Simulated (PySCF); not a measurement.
These are B3LYP-D3(BJ)/def2-TZVP in PySCF 2.14.0 values and carry that method's errors. Gas-phase values, no solvent. B3LYP has the VWN-RPA correlation part, as in Gaussian. 

Reference species (SMILES): `C1[C@@H]2O[C@H]12` (neutral, multiplicity 1).

```yaml
HOMO–LUMO gap: 7.86 eV
```

Changed species: `CC1=CO1`.

Problem. What does the change do to the HOMO–LUMO gap?

Solution. the HOMO–LUMO gap falls by 2.47 eV, to 5.39 eV.
